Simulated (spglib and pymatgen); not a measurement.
Total pair distribution g(r) of the ideal crystal, all pairs weighted alike, broadened by a Gaussian of σ = 0.08 Å:

(r (Å), g(r)): (2.2, 0.00); (2.3, 0.10); (2.4, 0.45); (2.5, 0.41); (2.6, 0.13); (2.7, 0.99); (2.8, 4.48); (2.9, 5.00); (3.0, 1.63); (3.1, 0.38); (3.2, 1.51); (3.3, 2.23); (3.4, 0.71); (3.5, 0.27); (3.6, 0.92); (3.7, 1.44); (3.8, 1.21); (3.9, 0.63); (4.0, 0.25); (4.1, 0.65); (4.2, 0.56); (4.3, 0.19); (4.4, 0.33); (4.5, 0.48); (4.6, 1.08); (4.7, 1.45); (4.8, 0.67); (4.9, 0.43); (5.0, 0.54); (5.1, 0.50); (5.2, 0.75); (5.3, 1.40); (5.4, 2.22); (5.5, 2.94); (5.6, 1.80); (5.7, 0.35); (5.8, 0.70); (5.9, 1.91); (6.0, 1.60)

Question: To which candidate does the pair distribution belong?
(A) LaMgNi4, F-43m (No. 216), a = b = c = 7.0734 Å, α = β = γ = 90.00°
(B) TbMgNi, Cmcm (No. 63), a = 3.6242 Å, b = 17.7291 Å, c = 3.9468 Å, α = β = γ = 90.00°
(C) MgNi3C, Pm-3m (No. 221), a = b = c = 3.7836 Å, α = β = γ = 90.00°
(D) Dy2MgNi2, P4/mbm (No. 127), a = b = 7.3291 Å, c = 3.6879 Å, α = β = γ = 90.00°

Answer: D, Dy2MgNi2, P4/mbm (No. 127), a = b = 7.3291 Å, c = 3.6879 Å, α = β = γ = 90.00°

Other candidates: MgNi3C, DFT-relaxed, Materials Project mp-10700; TbMgNi, DFT-relaxed, Materials Project mp-1077298; LaMgNi4, DFT-relaxed, Materials Project mp-3289.

Structure: Materials Project mp-1206447, relaxed with DFT. Worked out with spglib and pymatgen to 0.01 Å.
